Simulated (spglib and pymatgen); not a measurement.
Simulated powder pattern, Co Kα, λ = 1.79026 Å (kinematic, ideal powder, no thermal factors, no anomalous dispersion; the 14 strongest lines at most, above 1 %, up to 2θ = 90°):

```
2θ (°)  I/Imax (%)
------  ----------
17.16           11
19.01           61
19.54          100
25.11           57
26.74           15
28.78           39
29.09           22
29.51           13
32.17           17
33.80           21
34.72           11
41.38           19
46.64           13
51.53           12
```

Q: Which structure gives this pattern?
(A) MoH8(NO2)2, C2/m (No. 12), a = 12.1056 Å, b = 7.2047 Å, c = 7.9587 Å, α = γ = 90.00°, β = 116.41°
(B) LiH6NO6, Cmcm (No. 63), a = 6.9391 Å, b = 12.6856 Å, c = 6.0686 Å, α = β = γ = 90.00°
(C) NiH4(NO4)2, P2₁/c (No. 14), a = 5.9127 Å, b = 6.2540 Å, c = 8.5592 Å, α = γ = 90.00°, β = 90.93°
(D) ReH4NO4, I4₁/a, origin choice 1 (No. 88), a = b = 6.2496 Å, c = 12.2570 Å, α = β = γ = 90.00°

A: A, MoH8(NO2)2, C2/m (No. 12), a = 12.1056 Å, b = 7.2047 Å, c = 7.9587 Å, α = γ = 90.00°, β = 116.41°

Other candidates: ReH4NO4, DFT-relaxed, Materials Project mp-24128; LiH6NO6, DFT-relaxed, Materials Project mp-23906; NiH4(NO4)2, DFT-relaxed, Materials Project mp-1193552.

The structure is the DFT-relaxed one (GGA, GGA+U or r2SCAN) of Materials Project entry mp-24068. By spglib and pymatgen, symprec 0.01 Å.
